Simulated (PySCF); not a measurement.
Gas-phase reaction: B(CH3)3 + 3 O → B(OCH3)3

Computed with PySCF and rigid-rotor harmonic-oscillator thermochemistry at 1 bar. † marks an energy on the PBE0/def2-TZVP geometry and frequencies; other levels use their own. 6-31G* has spherical d functions here. Open shells (unrestricted): O (multiplicity 3); the rest are closed-shell singlets. Spin-orbit splitting is ignored; it lowers the true energy and changes the entropy of O. B3LYP is the form with VWN-RPA correlation.

```json
[
 {"level": "B3LYP/def2-TZVP†", "ΔH°(298 K), kJ": "…"},
 {"level": "HF/6-31G*", "ΔH°(298 K), kJ": "-887"},
 {"level": "M06-2X/def2-TZVP†", "ΔH°(298 K), kJ": "-1566"},
 {"level": "PBE/def2-TZVP†", "ΔH°(298 K), kJ": "…"},
 {"level": "PBE0/def2-SVP†", "ΔH°(298 K), kJ": "-1537"},
 {"level": "PBE0/def2-TZVP", "ΔH°(298 K), kJ": "-1497"},
 {"level": "ωB97M-V/def2-TZVP†", "ΔH°(298 K), kJ": "…"}
]
```

Task: Some entries are withheld; supply them.

Result: 
- B3LYP/def2-TZVP†, ΔH°(298 K), kJ: -1497
- PBE/def2-TZVP†, ΔH°(298 K), kJ: -1589
- ωB97M-V/def2-TZVP†, ΔH°(298 K), kJ: -1529
